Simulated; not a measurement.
# ZrCd in the Bh ordering: electron–phonon coupling and resistivity, part 4 of 5

Aim: how strongly do electrons couple to phonons in ZrCd in the Bh ordering, and what resistivity does that give?

DFT PBE, scalar-relativistic, plane waves, PAW.

So far, coupling constant λ: step 6 (coupling and resistivity: q 3×3×1, k 9×9×4, scattering …) 0.304. Also log mean phonon energy ħω_log (meV): step 6 12.7. The relaxed cell has a = 3.066, c = 5.384 Å (conventional setting).

The structure was built from a prototype and need not be the compound's stable phase.

## (7) Coupling and resistivity: q 3×3×2, k 12×12×6, scattering 18×18×8

The next rung changes the q mesh, which sets the reach of the force constants and couplings; the k mesh of the density and its response; the scattering mesh, which samples the Fermi surface; the phonon self-energy between the q points, now taken in.

input.yaml reads:

```yaml
crystal:
  lattice:
    - [3.0659356995, 0.0, 0.0]
    - [-1.5329678497, 2.6551782021, 0.0]
    - [0.0, 0.0, 5.3843224397]
  atoms:
    - { symbol: Cd, position: [0.3333333333, 0.6666666667, 0.25] }
    - { symbol: Zr, position: [0.6666666667, 0.3333333333, 0.75] }
kpoints:
  mp_grid: { grid: [12, 12, 6] }
hamiltonian:
  xc: pbe
scf:
  occupations: { method: methfessel_paxton, width: 0.2 }
output:
  eigenvalues: true
phonons:
  method: dfpt
  qmesh: [3, 3, 2]
  temperatures: { t_max: 1000, t_step: 50 }
  qpath:
    path:
      - [[0.0, 0.0, 0.0], [0.5, 0.0, 0.0], [0.33333333, 0.33333333, 0.0], [0.0, 0.0, 0.0], [0.0, 0.0, 0.5], [0.5, 0.0, 0.5], [0.33333333, 0.33333333, 0.5], [0.0, 0.0, 0.5]]
      - [[0.5, 0.0, 0.5], [0.5, 0.0, 0.0]]
      - [[0.33333333, 0.33333333, 0.5], [0.33333333, 0.33333333, 0.0]]
    npoints: 10
  electrical_resistivity:
    mesh: [18, 18, 8]
    temperatures: [20.0, 50.0, 77.0, 100.0, 150.0, 200.0, 300.0, 400.0, 600.0, 800.0]
```

Launch:

```sh
> dft run input.yaml --threads 4 --pin off --max-ram 8192MiB --backend cpu --events-out ev --progress --plain --runs-dir out
```

Numbers of over 12 decimals in the logs are rounded to 6 here.

Output:

```text
Warning: phonons: the dynamical matrix that this run interpolates holds no multipole term above the dipole-dipole one, and a site of this crystal is no centre of inversion, so its interpolated transverse optical and acoustic branches and sound speeds can stay off near Gamma, and the density of states and the thermodynamics with them. What a run solves at a wave vector of phonons.qpoints, Gamma apart, where the deck admits one, is free of this, and under fd what a larger phonons.supercell samples
[...]
Crystal: 2 atoms, lattice volume = 43.832 Å³
Basis set: ecut = 420 eV, 857 PW (Γ), exchange–correlation on 48×48×72 points (8 copies of the dense FFT grid, shifted against one another)
Bands: 20, of which v1, the nominal top of the filled ones, is band 16 counted from 1 (15 counted from 0)
Symmetry: 12 space group operations
k-points: 76 of 864 (time reversal used)
[...]
SCF iter   1: F=—  HF=-12438.343437 eV  |F-HF|=—  |Δ(HF+E_count)|=         —  Δρ=3.12e-3  dr2=5.45e-3  ethr=1.77e-3  ⟨swp⟩=4.2  Hψ=5756  notcnv=0
[...]
SCF iter   9: F=-12438.343226 eV  HF=-12438.343226 eV  |F-HF|=0.00e0  |Δ(HF+E_count)|=  1.09e-11  S|Δr|=    0.00e0  Δρ=5.88e-8  dr2=1.04e-12  ethr=1.00e-12  ⟨swp⟩=5.0  Hψ=5927  notcnv=0
SCF 1 converged in 9 iterations: F = -12438.343226 eV  dr2 = 1.04e-12
[...]
SCF iter   1: F=—  HF=-12438.343226 eV  |F-HF|=—  |Δ(HF+E_count)|=         —  Δρ=9.35e-8  dr2=3.19e-12  ethr=3.73e-9  ⟨swp⟩=3.4  Hψ=10400  notcnv=0
eigensolver tolerance schedule: the retry pair's looser diagonalisation over-reported the residual by 374300.86 of it (diagonalisation noise at 0.82 of the residual, at the tolerance the schedule requests for it); recorded, not acted on — ethr = c·dr2/N_el stays at c = 1.0e-1
[...]
SCF iter   2: F=-12438.343226 eV  HF=-12438.343226 eV  |F-HF|=3.64e-12  |Δ(HF+E_count)|=  8.84e-10  S|Δr|=    0.00e0  Δρ=5.87e-8  dr2=1.26e-12  ethr=1.00e-12  ⟨swp⟩=5.9  Hψ=5496  notcnv=0
SCF 2 converged in 2 iterations: F = -12438.343226 eV  dr2 = 1.26e-12
[...]
SCF iter   1: F=—  HF=-12438.343437 eV  |F-HF|=—  |Δ(HF+E_count)|=         —  Δρ=3.12e-3  dr2=5.45e-3  ethr=1.77e-3  ⟨swp⟩=4.2  Hψ=5756  notcnv=0
[...]
SCF iter   9: F=-12438.343226 eV  HF=-12438.343226 eV  |F-HF|=0.00e0  |Δ(HF+E_count)|=  1.09e-11  S|Δr|=    0.00e0  Δρ=5.89e-8  dr2=1.06e-12  ethr=1.00e-12  ⟨swp⟩=2.6  Hψ=3135  notcnv=0
SCF 3 converged in 9 iterations: F = -12438.343226 eV  dr2 = 1.06e-12
[...]
SCF converged after 9 iterations
[...]
Free energy (F): -12438.343226 eV
[...]
Internal energy: -12438.346518 eV  (E = F + TS)
E sigma→0 (E₀):  -12438.344049 eV
Entropy (-TS):   0.003292 eV (1.646 meV/atom)
Fermi energy:    14.408975 eV
[...]
--- Band table (eV; the first three rows and the last of 76) ---
  k-point 0: bands = [... 12 lower, 6.2930, 7.0374, 11.9609, 13.4382, 15.8512, 15.8512, 18.4939, 18.4939]
  k-point 1: bands = [... 12 lower, 6.2933, 7.2187, 11.4532, 13.4762, 15.8630, 15.8630, 18.4862, 18.4862]
  k-point 2: bands = [... 12 lower, 6.2939, 7.6989, 10.4601, 13.5016, 15.8873, 15.8873, 18.4699, 18.4699]
  k-point 75: bands = [... 12 lower, 6.1115, 13.2140, 13.5879, 14.3103, 14.8073, 16.1954, 16.7472, 19.0474]
[...]
ASR residual: 3.755e-5 → 0.000e0 eV/Å²; symmetrization residual: 6.283e-7 eV/Å²
  ASR residual per site (eV/Å²): 1.32e-5 3.75e-5
  Γ frequencies (cm⁻¹): 0.00 0.00 0.00 81.16 81.16 162.49
--- Phonons (arbitrary-q DFPT): 6 irreducible q on the 3×3×2 mesh ---
[...]
interpolated dispersion: 93 rows × 6 modes
[...]
--- Electrical resistivity: potentials and phonons of a 3×3×2 supercell ---
[...]
at the Fermi level of each mesh (of a tensor a third of its trace):
[...]
18×18×8                     0.4178              4.1369    0.2974    0.2821          13.050
          9×9×4                     0.3711              3.9589    0.2565    0.2612          12.787
  resistivity on the deck's mesh, µΩ·cm:
[...]
20.00     9.1982e-2              no     7.2624e-2     7.2624e-2     1.3070e-1       1.4572e-1         9.8643e-2
     50.00      1.5807e0              no      1.2000e0      1.2000e0      2.3420e0        1.8369e0          1.5788e0
     77.00      3.8781e0              no      2.8981e0      2.8981e0      5.8381e0        4.1338e0          3.8683e0
    100.00      5.9210e0              no      4.3946e0      4.3946e0      8.9739e0        6.1465e0          5.9094e0
    150.00      1.0205e1              no      7.5258e0      7.5258e0      1.5564e1        1.0440e1          1.0192e1
    200.00      1.4345e1              no      1.0555e1      1.0555e1      2.1927e1        1.4684e1          1.4331e1
    300.00      2.2542e1              no      1.6541e1      1.6541e1      3.4544e1        2.3364e1          2.2525e1
    400.00      3.0815e1              no      2.2542e1      2.2542e1      4.7361e1        3.2603e1          3.0798e1
    600.00      4.7825e1              no      3.4770e1      3.4770e1      7.3936e1        5.3244e1          4.7819e1
    800.00      6.5609e1              no      4.7535e1      4.7535e1      1.0176e2        7.6597e1          6.5624e1
[...]
vibrations of 18 cells: unjudged by the run; compare a larger repeat
[...]
at the force constants' own smearing the fine mesh and the k-points of their solves give squared frequencies that differ by 8.7 % of the larger at the most, at (0.3333, 0.3333, -0.5)
```

The job ended after 4.1 min (4 threads of Arm Neoverse V2, shared host; peak memory 2.4 GiB; 16 min of CPU time).

Numbers from this step:

- zero point energy: 0.04081 eV/cell
- highest frequency, solved or plainly interpolated: 174.1 cm⁻¹
- resistivity at 300 K: 22.54 μΩ cm, mean of the axes
- coupling constant λ: 0.2974
- density of states at the Fermi level: 0.4178 states/eV a spin and cell
- log mean phonon energy ħω_log: 13.05 meV
- transport coupling constant λ_tr: 0.2935, 0.2935, 0.2594 (xx, yy, zz)
- Drude plasma energy: 4.595, 4.595, 3.018 eV (xx, yy, zz)
- resistivity times mean free path: 15.17, 15.17, 28.13 × 10⁻¹⁶ Ω m² (xx, yy, zz)
- second-moment phonon energy ħω₂: 14.78 meV, from the broadened α²F curve
- coupling λ by branch: 0.0445, 0.042, 0.0405, 0.0643, 0.0689, 0.0371 (branches by rank of frequency)

Solved on the 3×3×2 mesh alone; all other wavevectors are interpolated. The phonon branches at the labelled points (cm⁻¹):

```
    point  branch 1  branch 2  branch 3  branch 4  branch 5  branch 6
        Γ         0         0         0        81        81       162
  halfway        48        54        98        98       130       156
        M        59        91       108       130       155       166
  halfway        81        94       115       126       156       162
        K        97       105       113       131       139       169
  halfway        64        65        94       111       136       156
        Γ         0         0         0        81        81       162
  halfway        30        30        68        75        75       154
        A        51        51        62        62       112       132
  halfway        63        91        97        98       143       143
        L        74        92       106       112       157       174
  halfway        82        88       114       115       155       162
        H        85        89       118       135       138       154
  halfway        69        94        97       107       145       148
        A        51        51        62        62       112       132
jump to L        74        92       106       112       157       174
  halfway        67        90       107       122       155       170
        M        59        91       108       130       155       166
jump to H        85        89       118       135       138       154
  halfway        90        99       115       135       138       161
        K        97       105       113       131       139       169
```

The phonon branches as a text plot (rows in cm⁻¹):

```
    170 |            **                  ****            ***    *
    163 |**    ******  *     ***        *    *              *  *
    156 |  *********    *****   *      * ***********     ******
    149 |           *  **        *     **     * *****
    141 |    *       **  *            *             **         **
    134 |            *    *       ****         *     ****    ****
    127 |      ****** **              *         *          **
    120 |   * *     *   ** *         *        *****   *   *  *
    112 |    *    ** ***  *        **    ******  ***   ***    ***
    105 |  * *****   *  *  **     *    *****       **    ****   *
     98 |           ***  *            ***           **        ***
     91 | ***   *****  ** * **       **  ***** ********  *******
     83 |** *  *   *    *  * *** *   **      ******   **     *
     76 |     *          *      *   *     ***      *  ** *
     69 |  * *    *         *    * *** ***          *   * *
     62 |       **        *       *** *              ***   **
     54 |    ***           * *  *  ***                 **
     47 | *                *      *
     40 |   *               *
     33 |  *                **   *
     25 |***                  * *
     18 | *                  **
     11 |*                    **
      4 |                      *
         Γ       M   K         Γ   A       L   H        A|L M|H K
```

The Eliashberg function α²F has structure finer than the step of the table below, so its rows give means over 0.5 meV, whole bins alone (the curve runs from 0.082 to 20.8 meV). Peaks (meV: height): α²F 11.18: 0.192, 17.22: 0.402, 18.20: 0.302, 19.35: 0.367, 20.00: 0.428; α²F tr 11.18: 0.185, 17.22: 0.307, 19.35: 0.291, 20.00: 0.362.

The Eliashberg function α²F by phonon energy; means over each step:

```
phonon energy (meV)      α²F   α²F tr
                0.5   1.5e-6   1.5e-6
                1.0   1.1e-4   1.1e-4
                1.5   5.4e-4   5.0e-4
                2.0  0.00160  0.00157
                2.5  0.00276  0.00295
                3.0  0.00370  0.00483
                3.5  0.00469  0.00712
                4.0  0.00604  0.00950
                4.5  0.00796   0.0121
                5.0   0.0113   0.0159
                5.5   0.0160   0.0202
                6.0   0.0230   0.0279
                6.5   0.0314   0.0381
                7.0   0.0385   0.0475
                7.5   0.0430   0.0513
                8.0   0.0466   0.0524
                8.5   0.0528   0.0568
                9.0   0.0584   0.0616
                9.5   0.0598   0.0611
               10.0   0.0699   0.0682
               10.5    0.109   0.0955
               11.0    0.171    0.154
               11.5    0.111    0.111
               12.0   0.0687   0.0748
               12.5   0.0716   0.0849
               13.0   0.0801   0.0973
               13.5   0.0898    0.105
               14.0    0.108    0.119
               14.5    0.148    0.155
               15.0    0.147    0.143
               15.5    0.169    0.151
               16.0    0.180    0.157
               16.5    0.183    0.154
               17.0    0.329    0.247
               17.5    0.229    0.177
               18.0    0.257    0.200
               18.5    0.276    0.215
               19.0    0.263    0.211
               19.5    0.315    0.258
               20.0    0.327    0.276
               20.5   0.0706   0.0548
```

Resistivity, by row:

```
T (K)  ρ_xx (μΩ cm)     ρ_yy    ρ_zz  ρ by Ziman's lowest order, mean  ρ by relaxation times, mean  within 2 % of the coarser mesh
   20       0.07262  0.07262  0.1307                           0.1457                      0.09864                              no
   50           1.2      1.2   2.342                            1.837                        1.579                              no
   77         2.898    2.898   5.838                            4.134                        3.868                              no
  100         4.395    4.395   8.974                            6.147                        5.909                              no
  150         7.526    7.526   15.56                            10.44                        10.19                              no
  200         10.55    10.55   21.93                            14.68                        14.33                              no
  300         16.54    16.54   34.54                            23.36                        22.53                              no
  400         22.54    22.54   47.36                             32.6                         30.8                              no
  600         34.77    34.77   73.94                            53.24                        47.82                              no
  800         47.54    47.54   101.8                             76.6                        65.62                              no
```

(Part 4 of 5 ends here.)

[Logs are printed without paths, hosts, clocks, repeated set-up lines and the standing remarks that a program may print on its own settings, such as how far it seeks lower states.]

[Hosts, paths, dates, database ids (printed as entryN), source tags and the programs' standing remarks are cut or masked in the printed files.]
